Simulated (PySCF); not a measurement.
Gas-phase reaction: 3 CH3OCH3 + C6H6 = 3 C4H8 (isobutene) + 3 O

Computed with PySCF (xtb for GFN2) and rigid-rotor harmonic-oscillator thermochemistry at 1 bar. The comparison is the NASA 1993 polynomial table, which mixes measured and estimated data. † marks an energy on the PBE0/def2-TZVP geometry and frequencies; other levels use their own. CCSD(T) freezes the core. 6-31G* has spherical d functions here. Open shells (unrestricted): O (multiplicity 3); the rest are closed-shell singlets. GFN2 has no spin-polarisation term. Spin-orbit splitting is ignored; it lowers the true energy and changes the entropy of O. CCSD(T) isn't extrapolated to the basis-set limit.

Levels: a) GFN2-xTB; b) CCSD(T)/def2-SVP†; c) M06-2X/def2-TZVP†; d) HF/6-31G*; e) ωB97X-V/def2-TZVP†.

Question: Order the levels by the distance of their ΔH°(298 K) from the table for this reaction, closest first.

Answer: e (+14 kJ), c (+37 kJ), b (-122 kJ), d (-642 kJ), a (+1186 kJ)

The table gives 1166 kJ. The order holds for this reaction alone, and for the 1993 entries, some of which have been revised since.
